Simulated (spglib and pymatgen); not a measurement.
Space group Pm-3m (No. 221); a = b = c = 4.090 Å, α = β = γ = 90.00°

| atom | site | symmetry | x | y | z |
|---|---|---|---|---|---|
| Y | 1a | m-3m | 0.0000 | 0.0000 | 0.0000 |
| B | 6f | 4m.m | 0.1989 | 0.5000 | 0.5000 |

All Y atoms are moved by 0.15 Å along [001], the rest is kept.

Question: What space group results, and how do the sites split?

Answer: Tetragonal, point group 4mm (order 8, from 48), Pearson symbol tP7. Sites in one of the equivalent settings:

Space group P4mm (No. 99); a = 4.0898 Å, b = 4.0898 Å, c = 4.0898 Å, α = 90.00°, β = 90.00°, γ = 90.00°

```tsv
atom	site	symmetry	x	y	z
Y	1a	4mm	0.0000	0.0000	0.0367
B	4f	.m.	0.1989	0.5000	0.5000
B	1b	4mm	0.5000	0.5000	0.8011
B	1b	4mm	0.5000	0.5000	0.1989
```

Structure: Materials Project mp-2203, relaxed with DFT. (spglib and pymatgen; tolerance 0.01 Å.)
